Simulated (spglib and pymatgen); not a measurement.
**Rb₂MnBr₄ in I4/mmm**

Space group I4/mmm (No. 139); a = b = 5.3406 Å, c = 17.0276 Å, α = β = γ = 90.00°

```tsv
atom	site	symmetry	x	y	z
Rb	4e	4mm	0.0000	0.0000	0.3600
Mn	2a	4/mmm	0.0000	0.0000	0.0000
Br	4e	4mm	0.0000	0.0000	0.1577
Br	4c	mmm.	0.0000	0.5000	0.0000
```

**Question.** Generate every atomic position in the conventional cell.

**Answer.** 14 atoms, in fractional coordinates:

```json
[
 {"atom": "Rb", "x": "0.0000", "y": "0.0000", "z": "0.3600"},
 {"atom": "Rb", "x": "0.0000", "y": "0.0000", "z": "0.6400"},
 {"atom": "Rb", "x": "0.5000", "y": "0.5000", "z": "0.1400"},
 {"atom": "Rb", "x": "0.5000", "y": "0.5000", "z": "0.8600"},
 {"atom": "Mn", "x": "0.0000", "y": "0.0000", "z": "0.0000"},
 {"atom": "Mn", "x": "0.5000", "y": "0.5000", "z": "0.5000"},
 {"atom": "Br", "x": "0.0000", "y": "0.0000", "z": "0.1577"},
 {"atom": "Br", "x": "0.0000", "y": "0.0000", "z": "0.8423"},
 {"atom": "Br", "x": "0.5000", "y": "0.5000", "z": "0.3423"},
 {"atom": "Br", "x": "0.5000", "y": "0.5000", "z": "0.6577"},
 {"atom": "Br", "x": "0.0000", "y": "0.5000", "z": "0.0000"},
 {"atom": "Br", "x": "0.0000", "y": "0.5000", "z": "0.5000"},
 {"atom": "Br", "x": "0.5000", "y": "0.0000", "z": "0.0000"},
 {"atom": "Br", "x": "0.5000", "y": "0.0000", "z": "0.5000"}
]
```

Coordinates from mp-27263 of the Materials Project (computed, not measured). Analysis: spglib and pymatgen, 0.01 Å.
